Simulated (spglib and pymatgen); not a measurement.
Space group P-1 (No. 2); a = 5.2375 Å, b = 8.0219 Å, c = 8.2666 Å, α = 62.01°, β = 74.25°, γ = 85.33°

```
atom  site  symmetry       x       y       z
----  ----  --------  ------  ------  ------
Gd      2i         1  0.0711  0.2510  0.0178
Cu      1b        -1  0.0000  0.0000  0.5000
Te      2i         1  0.5092  0.2692  0.3485
S       2i         1  0.2538  0.7463  0.2536
O       2i         1  0.1456  0.5855  0.2444
O       2i         1  0.1387  0.7467  0.4361
O       2i         1  0.4529  0.2612  0.7813
O       2i         1  0.1778  0.9192  0.0948
O       2i         1  0.7446  0.4380  0.1124
O       2i         1  0.2687  0.1869  0.2590
O       2i         1  0.7475  0.0715  0.3448
```

**Question.** Which reflections appear in the electron diffraction pattern down [210]?

**Answer.** one of each Friedel pair, out to 0.71 1/Å (kinematic intensities, thin crystal, no double diffraction; above 0.5 % of the strongest):

| hkl | g (1/Å) | d (Å) | I (%) |
|---|---|---|---|
| 001 | 0.142 | 7.039 | 7.0 |
| 1 -2 -1 | 0.333 | 3.001 | 100 |
| 1 -2 0 | 0.337 | 2.970 | 5.4 |
| 1 -2 -2 | 0.386 | 2.590 | 22 |
| 1 -2 1 | 0.395 | 2.532 | 4.6 |
| 003 | 0.426 | 2.346 | 29 |
| 1 -2 -3 | 0.477 | 2.097 | 1.3 |
| 1 -2 2 | 0.489 | 2.045 | 41 |
| 004 | 0.568 | 1.760 | 6.6 |
| 1 -2 -4 | 0.588 | 1.699 | 5.9 |
| 1 -2 3 | 0.602 | 1.661 | 3.5 |
| 2 -4 -1 | 0.655 | 1.528 | 1.3 |
| 2 -4 -2 | 0.666 | 1.501 | 0.6 |
| 2 -4 0 | 0.673 | 1.485 | 16 |
| 2 -4 -3 | 0.707 | 1.414 | 9.5 |
| 005 | 0.710 | 1.408 | 0.5 |

Coordinates from mp-1190515 of the Materials Project (computed, not measured). Worked out with spglib and pymatgen to 0.01 Å.
